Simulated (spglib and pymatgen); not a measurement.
Space group Cmmm (No. 65); a = 4.9311 Å, b = 24.7209 Å, c = 4.8478 Å, α = β = γ = 90.00°

```tsv
atom	site	symmetry	x	y	z
Ca	4i	m2m	0.0000	0.4000	0.0000
Ca	4i	m2m	0.0000	0.1967	0.0000
Ca	2a	mmm	0.0000	0.0000	0.0000
Ca	4j	m2m	0.5000	0.4016	0.5000
Tl	2c	mmm	0.0000	0.5000	0.5000
Tl	4j	m2m	0.5000	0.2065	0.5000
N	4i	m2m	0.0000	0.1024	0.0000
```

In the conventional cell, repeated periodically, the Tl atom at (0.0000, 0.5000, 0.5000) of the first cell is removed; no atom relaxes.

Question: Give the symmetry of the changed crystal and its independent sites.

Answer: Orthorhombic, point group mmm (order 8, from 8), Pearson symbol oP23. Geometry alone; nothing is said of energy. Sites in one of the equivalent settings:

Space group Pmmm (No. 47); a = 4.8478 Å, b = 4.9311 Å, c = 24.7209 Å, α = β = γ = 90.00°

| atom | site | symmetry | x | y | z |
|---|---|---|---|---|---|
| Ca | 2q | mm2 | 0.0000 | 0.0000 | 0.4000 |
| Ca | 2r | mm2 | 0.0000 | 0.5000 | 0.1000 |
| Ca | 2r | mm2 | 0.0000 | 0.5000 | 0.3033 |
| Ca | 2q | mm2 | 0.0000 | 0.0000 | 0.1967 |
| Ca | 1a | mmm | 0.0000 | 0.0000 | 0.0000 |
| Ca | 2s | mm2 | 0.5000 | 0.0000 | 0.0984 |
| Ca | 2t | mm2 | 0.5000 | 0.5000 | 0.4016 |
| Tl | 1f | mmm | 0.5000 | 0.5000 | 0.0000 |
| Tl | 2t | mm2 | 0.5000 | 0.5000 | 0.2065 |
| Tl | 2s | mm2 | 0.5000 | 0.0000 | 0.2935 |
| N | 2r | mm2 | 0.0000 | 0.5000 | 0.3976 |
| N | 2q | mm2 | 0.0000 | 0.0000 | 0.1024 |
| Ca | 1g | mmm | 0.0000 | 0.5000 | 0.5000 |

The structure is the DFT-relaxed one (GGA, GGA+U or r2SCAN) of Materials Project entry mp-30961. (spglib and pymatgen; tolerance 0.01 Å.)
